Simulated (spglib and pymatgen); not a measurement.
A powder of Tb₇CoI₁₂ is trigonal.

Simulated powder pattern, Cu Kα, λ = 1.54184 Å (kinematic, ideal powder, no thermal factors, no anomalous dispersion; the 18 strongest lines at most, above 1 %, up to 2θ = 90°):

```
2θ (°)  I/Imax (%)
------  ----------
10.45           10
11.38           27
19.24          4.7
25.20           12
27.11          9.7
28.98          100
30.05          5.7
33.33          7.8
34.28          5.6
36.23          6.0
41.02           34
41.87           34
50.27          4.6
51.73           16
60.06           11
67.43           10
68.65           12
75.89          7.9
```

### Question
Index the lines and give the lattice centring and cell parameters.

### Answer
Centring R, a = 15.5577 Å, b = 15.5577 Å, c = 10.8898 Å, α = 90.00°, β = 90.00°, γ = 120.00°. Lines: 10.45° (1 0 -1 1), 11.38° (1 1 -2 0), 19.24° (3 -1 -2 1)+(2 1 -3 1), 25.20° (4 -3 -1 1)+(1 3 -4 1), 27.11° (1 1 -2 3)+(2 -1 -1 3), 28.98° (3 1 -4 2)+(4 -1 -3 2), 30.05° (5 -2 -3 1)+(3 2 -5 1), 33.33° (5 -3 -2 2)+(2 3 -5 2), 34.28° (0 5 -5 1), 36.23° (6 -4 -2 1)+(2 4 -6 1), 41.02° (4 -3 -1 4)+(1 3 -4 4), 41.87° (2 5 -7 0)+(5 2 -7 0), 50.27° (0006), 51.73° (8 -6 -2 2)+(2 6 -8 2), 60.06° (6 2 -8 4)+(8 -2 -6 4), 67.43° (7 -2 -5 6)+(2 5 -7 6), 68.65° (10 -1 -9 2)+(5 6 -11 2), 75.89° (11 -5 -6 4)+(1 9 -10 4). The structure behind the pattern has space group R-3, hexagonal axes (No. 148); the lines alone need not fix it.

Structure: Materials Project mp-1105706, relaxed with DFT. By spglib and pymatgen, symprec 0.01 Å.
